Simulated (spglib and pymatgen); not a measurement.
Space group I4/mcm (No. 140); a = b = 8.915 Å, c = 8.365 Å, α = β = γ = 90.00°

| atom | site | symmetry | x | y | z |
|---|---|---|---|---|---|
| Rb | 4a | 422 | 0.0000 | 0.0000 | 0.2500 |
| In | 8h | m.2m | 0.3576 | 0.1424 | 0.0000 |
| Au | 16l | ..m | 0.1517 | 0.3483 | 0.1651 |

Problem. List all atoms of the conventional cell.

Solution. 28 atoms, in fractional coordinates:

```json
[
 {"atom": "Rb", "x": "0.0000", "y": "0.0000", "z": "0.2500"},
 {"atom": "Rb", "x": "0.0000", "y": "0.0000", "z": "0.7500"},
 {"atom": "Rb", "x": "0.5000", "y": "0.5000", "z": "0.2500"},
 {"atom": "Rb", "x": "0.5000", "y": "0.5000", "z": "0.7500"},
 {"atom": "In", "x": "0.1424", "y": "0.3576", "z": "0.5000"},
 {"atom": "In", "x": "0.1424", "y": "0.6424", "z": "0.0000"},
 {"atom": "In", "x": "0.3576", "y": "0.1424", "z": "0.0000"},
 {"atom": "In", "x": "0.3576", "y": "0.8576", "z": "0.5000"},
 {"atom": "In", "x": "0.6424", "y": "0.1424", "z": "0.5000"},
 {"atom": "In", "x": "0.6424", "y": "0.8576", "z": "0.0000"},
 {"atom": "In", "x": "0.8576", "y": "0.3576", "z": "0.0000"},
 {"atom": "In", "x": "0.8576", "y": "0.6424", "z": "0.5000"},
 {"atom": "Au", "x": "0.1517", "y": "0.3483", "z": "0.1651"},
 {"atom": "Au", "x": "0.1517", "y": "0.3483", "z": "0.8349"},
 {"atom": "Au", "x": "0.1517", "y": "0.6517", "z": "0.3349"},
 {"atom": "Au", "x": "0.1517", "y": "0.6517", "z": "0.6651"},
 {"atom": "Au", "x": "0.3483", "y": "0.1517", "z": "0.3349"},
 {"atom": "Au", "x": "0.3483", "y": "0.1517", "z": "0.6651"},
 {"atom": "Au", "x": "0.3483", "y": "0.8483", "z": "0.1651"},
 {"atom": "Au", "x": "0.3483", "y": "0.8483", "z": "0.8349"},
 {"atom": "Au", "x": "0.6517", "y": "0.1517", "z": "0.1651"},
 {"atom": "Au", "x": "0.6517", "y": "0.1517", "z": "0.8349"},
 {"atom": "Au", "x": "0.6517", "y": "0.8483", "z": "0.3349"},
 {"atom": "Au", "x": "0.6517", "y": "0.8483", "z": "0.6651"},
 {"atom": "Au", "x": "0.8483", "y": "0.3483", "z": "0.3349"},
 {"atom": "Au", "x": "0.8483", "y": "0.3483", "z": "0.6651"},
 {"atom": "Au", "x": "0.8483", "y": "0.6517", "z": "0.1651"},
 {"atom": "Au", "x": "0.8483", "y": "0.6517", "z": "0.8349"}
]
```

The structure is the DFT-relaxed one (GGA, GGA+U or r2SCAN) of Materials Project entry mp-20804. (spglib and pymatgen; tolerance 0.01 Å.)
